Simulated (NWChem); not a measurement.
Species: CH₅NSi₂; SMILES C1=N[SiH2][SiH2]1

```xyz
9

C      1.3192    -0.3792     0.0000
N      1.1524     0.8963     0.0000
Si    -0.6461     1.0726     0.0000
Si    -0.3974    -1.2586     0.0000
H      2.3447    -0.8003     0.0000
H     -1.1491     1.7832     1.2134
H     -1.1491     1.7832    -1.2134
H     -0.7098    -2.0800     1.2124
H     -0.7098    -2.0800    -1.2124
```
Atoms are numbered in this order, from 1.

Results from NWChem. Medium grid unless said otherwise, to which SCAN and Minnesota functionals are sensitive. Coordinates come from a PBE0/def2-SVP optimisation. B3LYP is NWChem's, with the RPA form of VWN correlation. Total energies of different functionals are on different scales.

```csv
level,energy (Ha),highest occupied level (eV),orbital gap (eV),dipole (D)
B3LYP/def2-SVP,-674.5875,-6.46,5.21,1.75
PBE/def2-SVP,-674.1276,-5.36,3.17,1.56
B97-D/def2-SVP,-674.4659,-5.35,3.29,1.62
KT2/def2-SVP,-681.2081,-5.49,3.39,1.57
TPSSh/def2-SVP,-674.5990,-6.01,4.41,1.70
M06/def2-SVP,-674.4592,-6.70,5.72,1.88
BHandHLYP/def2-SVP,-674.4853,-7.99,8.21,1.97
Hartree-Fock/def2-SVP,-672.7896,-10.10,13.15,2.23
PW91/def2-SVP,-674.4760,-5.40,3.18,1.57
M05-2X/def2-SVP,-674.5131,-8.03,8.11,1.91
revPBE/def2-SVP,-674.4023,-5.33,3.20,1.55
```
